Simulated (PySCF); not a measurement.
Zn(Me)(SiH3) (CH₆SiZn), SMILES [CH3][Zn][SiH3].

The structure is a stationary point at B3LYP-D3(BJ)/def2-SVP.

Method: PySCF with ωB97X/def2-TZVPD.

Isolated molecule, no solvent.

Estimate the frontier levels, gap, dipole moment and polarisability. (The exact figures need the calculation; the answer reports its results.)


| Item | Value |
|---|---|
| highest occupied level | -9.22 eV |
| lowest empty level | 0.82 eV |
| orbital gap | 10.05 eV |
| dipole moment | 0.185 e·Å |
| quadrupole, principal values (traceless, Buckingham form, about the centre of nuclear charge) | -8.28, 4.14, 4.14 D·Å |
| mean static polarisability | 73.2 bohr³ (10.85 Å³) |
| polarisability, principal values | 60.5, 60.5, 98.8 bohr³ |
